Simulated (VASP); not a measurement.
# Vibrations of MnO (Manganosite) at several levels of theory, part 3 of 3

Aim: the vibrations of MnO (Manganosite) at the zone centre, at several levels of theory. The starting structure is a measured crystal structure from the Crystallography Open Database. These runs hold a net moment, 5.0 μB a cell; experiment finds antiferromagnetic order in this phase at low temperature (arxiv:1410.6377), so these aren't the modes of its ground state.

VASP 6.6.1.

Results so far: LDA+U (Mn d 3.9 eV) T1u 288.6 cm⁻¹; LDA+U (Mn d 3.9 eV) at the measured cell T1u 261.0 cm⁻¹; PBEsol+U (Mn d 3.9 eV) T1u 275.2 cm⁻¹; PBE+U (Mn d 3.9 eV) T1u 255.7 cm⁻¹; PBEsol + D3(BJ)+U (Mn d 3.9 eV) T1u 272.4 cm⁻¹; r2SCAN+U (Mn d 3.9 eV) T1u 296.6 cm⁻¹.

### Step 8. Modes with r2SCAN + rVV10+U (Mn d 3.9 eV)

Level of this step: r2SCAN with rVV10, DFT+U (Mn d 3.9 eV), spin-polarised from a ferromagnetic start; plane waves and PAW (Mn_pv, O) (VASP).

rVV10 adds a nonlocal correlation energy for dispersion. The cell comes from a relaxation at this level, not shown (22.22 Å³).

Contents of INCAR:

```
SYSTEM = MnO
PREC = Accurate
ENCUT = 520
EDIFF = 1E-08
NELM = 100
ISMEAR = 0
SIGMA = 0.03
LREAL = .FALSE.
ALGO = Normal
METAGGA = R2SCAN
LUSE_VDW = .TRUE.
IVDW_NL = 2
BPARAM = 11.95
CPARAM = 0.0093
LASPH = .TRUE.
NBANDS = 19
ISPIN = 2
MAGMOM = 4 0
LDAU = .TRUE.
LDAUTYPE = 2
LDAUL = 2 -1
LDAUU = 3.9 0
LDAUJ = 0 0
LDAUPRINT = 1
LMAXMIX = 4
LORBIT = 11
LWAVE = .FALSE.
LCHARG = .FALSE.
KPAR = 4
IBRION = 6
NFREE = 2
POTIM = 0.015
NSW = 1
ISIF = 2
```

Contents of POSCAR:

```
MnO
1.0
    0.0000000000      2.2314681274      2.2314681274
    2.2314681274      0.0000000000      2.2314681274
    2.2314681274      2.2314681274      0.0000000000
Mn O
1 1
Direct
    0.0000000000      0.0000000000      0.0000000000
    0.5000000000      0.5000000000      0.5000000000
```

Contents of KPOINTS:

```
Automatic mesh
0
Gamma
12 12 12
0 0 0
```

The projector-augmented-wave data sets are Mn_pv and O (PBE family, release 64).

Run with:

```
mpirun -np 4 vasp_std
```

What it wrote:

```text
[banner, memory and clock lines left out]
running    4 mpi-ranks, on    1 nodes
[...]
|                                                                             |
|               ----> ADVICE to this user running VASP <----                  |
|                                                                             |
|     You have switched on vdW-DFT.                                           |
|     This routine was written and supplied by Jiri Klimes. We recommend      |
|     that you carefully read and cite the following publications:            |
|       J. Klimes, D.R. Bowler, A. Michelides                                 |
|          J. Phys.: Cond Matt. 22 022201 (2010)                              |
|       J. Klimes, D.R. Bowler, A. Michelides                                 |
|          Phys. Rev. B. 83, 195131 (2011)                                    |
|     and references therein.                                                 |
|                                                                             |

[...]
Total rVV10 correction in eV:      0.5122749    19.3621880
Total rVV10 correction in eV:      0.5122749    19.3621880
Total rVV10 correction in eV:      0.5122749    19.3621880
Total rVV10 correction in eV:      0.5122749    19.3621880
DAV:  20    -0.231701001102E+02   -0.79062E-08   -0.19947E-10  3168   0.125E-04
Total rVV10 correction in eV:      0.5122748    19.3621880
Total rVV10 correction in eV:      0.5122748    19.3621880
Total rVV10 correction in eV:      0.5122748    19.3621880
Total rVV10 correction in eV:      0.5122748    19.3621880
Total rVV10 correction in eV:      0.5122749    19.3621880
Total rVV10 correction in eV:      0.5122749    19.3621880
Total rVV10 correction in eV:      0.5122749    19.3621880
Total rVV10 correction in eV:      0.5122749    19.3621880
   1 F= -.23170100E+02 E0= -.23170100E+02  d E =-.273491E-22  mag=     5.0000
[... from here on, the cycles between the ionic steps are left out ...]
   2 F= -.23169672E+02 E0= -.23169672E+02  d E =-.214875E-22  mag=     5.0000
   3 F= -.23169672E+02 E0= -.23169672E+02  d E =-.214998E-22  mag=     5.0000
   4 F= -.23169650E+02 E0= -.23169650E+02  d E =-.208679E-22  mag=     5.0000
   5 F= -.23169650E+02 E0= -.23169650E+02  d E =-.208871E-22  mag=     5.0000
 Finite differences progress:
  Degree of freedom:   2/  2
  Displacement:        2/  2
  Total:               4/  4
```

It took 13 min on 4 MPI ranks of AMD EPYC 7R43, shared host; peak memory 1.4 GiB.

Parts of OUTCAR (step 8):

```text
  Total        0.0074399     -0.0006036     -0.0006036      0.0000000      0.0000000      0.0000000
  in kB        0.5363857     -0.0435189     -0.0435189      0.0000000      0.0000000      0.0000000
  external PRESSURE =       0.1497827 kB  Pullay stress =       0.0000000 kB

 POSITION                                       TOTAL-FORCE (eV/Angst)
 -----------------------------------------------------------------------------------
      0.00000      0.00000      0.00000        -0.063019      0.000000      0.000000
      2.21647      2.23147      2.23147         0.063019      0.000000      0.000000
 -----------------------------------------------------------------------------------
    total drift:                               -0.002835      0.000004      0.000004

  FREE ENERGIE OF THE ION-ELECTRON SYSTEM (eV)
  ---------------------------------------------------
  free  energy   TOTEN  =       -23.1696501084 eV

  energy  without entropy=      -23.1696501084  energy(sigma->0) =      -23.16965011

 magnetization (x)
# of ion       s       p       d       tot
------------------------------------------
    1        0.029   0.023   4.608   4.660
    2        0.024   0.124   0.000   0.149
--------------------------------------------------
tot          0.053   0.148   4.608   4.809

[... 1 part as in an earlier step ...]

[... 2 further parts left out ...]
[key lines of the parts left out:]
E-fermi :   6.4928
```

With r2SCAN + rVV10+U (Mn d 3.9 eV) the mode is T1u 305.2 cm⁻¹, +16.6 cm⁻¹ from LDA+U (Mn d 3.9 eV).

### Step 9. Modes with HSE06+U (Mn d 3.9 eV) (not reached)

HSE06 mixes in a quarter of exact exchange at short range, at far higher cost; in semiconductors this cures much of the gap error, while metals seldom gain. Exact exchange already acts on the same shell, so U on top may overcorrect it. Its starting orbitals come from a semilocal run on the same mesh, not shown. The run named in the heading was never made; what follows is the relaxation that should come before it.

Contents of INCAR:

```
SYSTEM = MnO
PREC = Accurate
ENCUT = 520
EDIFF = 1E-07
NELM = 100
ISMEAR = 0
SIGMA = 0.03
LREAL = .FALSE.
ALGO = Normal
LHFCALC = .TRUE.
AEXX = 0.25
GGA = PE
HFSCREEN = 0.2
LASPH = .TRUE.
NBANDS = 19
ISPIN = 2
MAGMOM = 4 0
LDAU = .TRUE.
LDAUTYPE = 2
LDAUL = 2 -1
LDAUU = 3.9 0
LDAUJ = 0 0
LDAUPRINT = 1
LMAXMIX = 4
PRECFOCK = Fast
LORBIT = 11
LWAVE = .FALSE.
LCHARG = .FALSE.
KPAR = 4
IBRION = 2
NSW = 50
ISIF = 3
EDIFFG = -0.002
```

Contents of POSCAR:

```
MnO
1.0
    0.0000000000      2.2230000000      2.2230000000
    2.2230000000      0.0000000000      2.2230000000
    2.2230000000      2.2230000000      0.0000000000
Mn O
1 1
Direct
    0.0000000000      0.0000000000      0.0000000000
    0.5000000000      0.5000000000      0.5000000000
```

Contents of KPOINTS:

```
Automatic mesh
0
Gamma
8 8 8
0 0 0
```

Run with:

```
mpirun -np 4 vasp_std
```

What it wrote:

```text
[banner, memory and clock lines left out]
running    4 mpi-ranks, on    1 nodes
[...]
LDA part: xc-table for (Slater+PW92), standard interpolation
 found WAVECAR, reading the header
 POSCAR, INCAR and KPOINTS ok, starting setup
[...]
reading WAVECAR
 the WAVECAR file was read successfully
 initial charge from wavefunction
 entering main loop
       N       E                     dE             d eps       ncg     rms          rms(c)
DAV:   1    -0.230931465118E+02   -0.23093E+02   -0.61857E-01  2382   0.969E+00    0.256E+00
DAV:   2    -0.230846013941E+02    0.85451E-02   -0.88176E-02  2517   0.304E+00    0.175E+00
DAV:   3    -0.230843526243E+02    0.24877E-03   -0.25670E-02  2442   0.155E+00    0.777E-01
DAV:   4    -0.230842576759E+02    0.94948E-04   -0.96238E-04  2487   0.469E-01    0.385E-01
DAV:   5    -0.230841563355E+02    0.10134E-03   -0.42140E-04  2447   0.222E-01    0.185E-01
DAV:   6    -0.230841251215E+02    0.31214E-04   -0.58331E-05  2288   0.105E-01    0.125E-01
DAV:   7    -0.230841117347E+02    0.13387E-04   -0.12600E-05  2601   0.368E-02    0.774E-02
```

It took 26 min on 4 MPI ranks.

The run was stopped at its time limit.

### Step 10. The runs compared

| run | ended | T1u | core minutes |
| --- | --- | --- | --- |
| LDA+U (Mn d 3.9 eV) | converged | 288.6 | 11.4 |
| LDA+U (Mn d 3.9 eV) at the measured cell | converged | 261.0 | 10.8 |
| PBEsol+U (Mn d 3.9 eV) | converged | 275.2 | 10.4 |
| PBE+U (Mn d 3.9 eV) | converged | 255.7 | 11.9 |
| PBEsol + D3(BJ)+U (Mn d 3.9 eV) | converged | 272.4 | 9.8 |
| r2SCAN+U (Mn d 3.9 eV) | converged | 296.6 | 47.9 |
| r2SCAN + rVV10+U (Mn d 3.9 eV) | converged | 305.2 | 50.5 |
| HSE06+U (Mn d 3.9 eV) | cut off by time | - | 104.0 |

Modes are in cm⁻¹, degenerate ones as one, matched between runs by symmetry and order. A number in brackets counts the listed modes of one symmetry from the lowest. The symmetry labels come from an automatic analysis and can be wrong where levels nearly coincide. Core minutes are wall time times ranks of the run shown, on a shared host.

### Step 11. Outcome

| Property | Result |
| --- | --- |
| T1u, LDA+U (Mn d 3.9 eV) | 288.6 cm⁻¹ |
| T1u, LDA+U (Mn d 3.9 eV) at the measured cell | 261.0 cm⁻¹ |
| T1u, PBEsol+U (Mn d 3.9 eV) | 275.2 cm⁻¹ |
| T1u, PBE+U (Mn d 3.9 eV) | 255.7 cm⁻¹ |
| T1u, PBEsol + D3(BJ)+U (Mn d 3.9 eV) | 272.4 cm⁻¹ |
| T1u, r2SCAN+U (Mn d 3.9 eV) | 296.6 cm⁻¹ |
| T1u, r2SCAN + rVV10+U (Mn d 3.9 eV) | 305.2 cm⁻¹ |

**Reading.** Among the runs matched mode by mode, on the cells relaxed at each level, the T1u mode of MnO (Manganosite) lies between 256 cm⁻¹ (PBE+U (Mn d 3.9 eV)) and 305 cm⁻¹ (r2SCAN + rVV10+U (Mn d 3.9 eV)). Taking the measured cell, +3.2 % in volume, instead of the one relaxed with LDA+U (Mn d 3.9 eV) moves T1u by -27.6 cm⁻¹. Experiment finds antiferromagnetic order in this phase at low temperature (arxiv:1410.6377); these runs are ferromagnetic, which can change the modes and the gap. The runs with PBEsol+U (Mn d 3.9 eV) and PBEsol + D3(BJ)+U (Mn d 3.9 eV) have no gap or one under 0.08 eV; such runs hang more on mesh and smearing. The translations, which should lie at zero, come out at up to 2.5 cm⁻¹ with r2SCAN+U (Mn d 3.9 eV) and 2.9 cm⁻¹ with r2SCAN + rVV10+U (Mn d 3.9 eV); the modes of such a run are uncertain by as much or more. The frequencies are harmonic, and the splitting of polar modes by their long-range field is left out. No result to use came from HSE06+U (Mn d 3.9 eV). Further runs on this material are not shown.

[Lines on the potential files, build, host, timing and source positions are cut from VASP's logs without a mark.]

[Logs are printed without paths, hosts, clocks, repeated set-up lines and the standing remarks that a program may print on its own settings, such as how far it seeks lower states.]

[Hosts, paths, dates, database ids (printed as entryN), source tags and the programs' standing remarks are cut or masked in the printed files.]
